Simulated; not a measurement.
Input for the program: R-BHLYP/def2-TZVPPD on CH2F2 (SMILES FCF). Files ending in .json are basis or fitting sets from the Basis Set Exchange.

Input for the program:
```yaml
crystal:
  periodic: [false, false, false]
  atoms:
    - {symbol: F, position_ang: [0.85535649, 1.23113018, 3.74891639]}
    - {symbol: C, position_ang: [0.10745724, 0.34164688, 4.46441288]}
    - {symbol: F, position_ang: [0.76510732, -0.85069887, 4.48626843]}
    - {symbol: H, position_ang: [-0.84797527, 0.20511976, 3.95704449]}
    - {symbol: H, position_ang: [0.01527281, 0.71054835, 5.48703960]}
basis:
  gaussian:
    orbitals: def2-TZVPPD.json
hamiltonian:
  xc: {name: BHLYP}
scf: {lower_state_search: off}
```

The head of its log:

```
Functional definition: BHLYP
[...]
these checks for a lower state are left out or cut short: stability, starts, cluster_reference, orbital_swaps, neighbouring_geometries, increment
integrals: 0.04 GiB planned
785 factors; their error is unknown
mean field: 0.50 GiB planned
mean field evaluation 1: about -6502.2581 eV, gradient 2.9e1 eV
mean field evaluation 2: about -6502.3274 eV, gradient 3.0e1 eV
```

Question: Give the final energy of this run.

Answer: -238.9965 hartree.
